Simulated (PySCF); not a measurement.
Gas-phase reaction: SnHF3 ⇌ SnF2 + HF

Energies from PySCF (xtb for GFN2), thermal terms from the rigid-rotor harmonic-oscillator model, ideal gas at 1 bar. † marks an energy on the PBE0/def2-TZVP geometry and frequencies; other levels use their own. CCSD(T) freezes the core. All species are closed-shell singlets. B3LYP is the form with VWN-RPA correlation. Sn: scalar-relativistic def2 core potential, no spin-orbit coupling. SnHF3: computed as isolated molecules; such fragments, hydroxides, amides, oligomers or adducts are transient or little studied in the gas. CCSD(T) isn't extrapolated to the basis-set limit; its ΔH°(298 K) is 7.9 kJ in def2-SVP and -1.5 kJ in def2-TZVPP. The harmonic model lacks anharmonicity and excited electronic states, which grow with temperature; levels with a mode under 35 cm⁻¹ are left out.

ΔH° and ΔS° at 298 K: B3LYP/def2-TZVP† -23 kJ, 143 J/K; CCSD(T)/def2-SVP† 8 kJ, 143 J/K; GFN2-xTB -165 kJ, 130 J/K.

With the heat capacities included, give log10 K (1 bar) at 600, 1000, 1400, 1600, 1800 K from B3LYP/def2-TZVP†, CCSD(T)/def2-SVP†, GFN2-xTB.


```csv
T (K),B3LYP/def2-TZVP†,CCSD(T)/def2-SVP†,GFN2-xTB
600,9.4,6.8,21.1
1000,8.5,6.9,15.1
1400,8.0,6.9,12.5
1600,7.9,6.9,11.6
1800,7.7,6.8,11.0
```
